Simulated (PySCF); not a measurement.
Precursor series Nb F-OH. Gas-phase values, no solvent. One relaxed conformer stands for each flexible species; it need not be the lowest. In the def2 sets, heavy atoms carry core potentials. All members: neutral, multiplicity 1. Level: TPSSh-D3(BJ)/def2-TZVP // r2SCAN-D4/def2-SVP (PySCF), beside PBE-D3(BJ)/def2-TZVP // r2SCAN-D4/def2-SVP (PySCF) at the same geometries.  Orbital energies are measured against the vacuum level.

| species | HOMO, PBE (eV) | HOMO, TPSSh-D3(BJ) (eV) |
|---|---|---|
| [Nb(F)5] | -10.21 | -11.16 |
| [Nb(F)4(OH)] | -9.18 | withheld |
| [Nb(F)3(OH)2] | -8.49 | -9.30 |
| [Nb(F)2(OH)3] | -7.67 | -8.49 |
| [Nb(F)(OH)4] | -7.55 | -8.33 |
| [Nb(OH)5] | -6.92 | -7.67 |

**Question.** Fit y = a + b·x, y being the HOMO at the first level, to the 5 complete rows by least squares, with x = the PBE value in eV. Give a, b and the rms residual, and predict the withheld value.

**Answer.** Means of the 5 rows: x̄ = -8.168, ȳ = -8.99 eV. Σ(x − x̄)² = 6.4609 and Σ(x − x̄)(y − ȳ) = 6.8352, so b = 1.058 and a = ȳ − b·x̄ = -0.348 eV. The rms residual is 0.019 eV. At x = -9.18 the line gives -10.06 eV. The run for [Nb(F)4(OH)] gave -10.13 eV, so the line is off by 0.07 eV, more than twice the rms residual.

Codes: PySCF.
